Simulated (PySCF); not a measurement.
Gas-phase reaction: GaHCl₂ + GaCl₃ → 2 GaCl₂ + HCl

Energies from PySCF, thermal terms from the rigid-rotor harmonic-oscillator model, ideal gas at 1 bar. † marks an energy on the PBE0/def2-TZVP geometry and frequencies; other levels use their own. 6-31G* has spherical d functions here. Open shells (unrestricted): GaCl₂ (multiplicity 2); the rest are closed-shell singlets. B3LYP is the form with VWN-RPA correlation. Ga: all electrons, no relativistic terms. GaHCl₂, GaCl₂: computed as isolated molecules; such fragments, hydroxides, amides, oligomers or adducts are transient or little studied in the gas.

ωB97X-V/def2-TZVP† gives ΔH°(298 K) = 326 kJ.

Question: What do B3LYP/6-31G*, r2SCAN/def2-TZVP†, HF/def2-TZVP† give?

Answer: B3LYP/6-31G*: 269 kJ; r2SCAN/def2-TZVP†: 295 kJ; HF/def2-TZVP†: 254 kJ. For scale, ΔH°(298 K) is 326 kJ at this level, 309 kJ at ωB97M-V/def2-TZVP†, and runs from 249 to 333 kJ over the 20 levels computed.
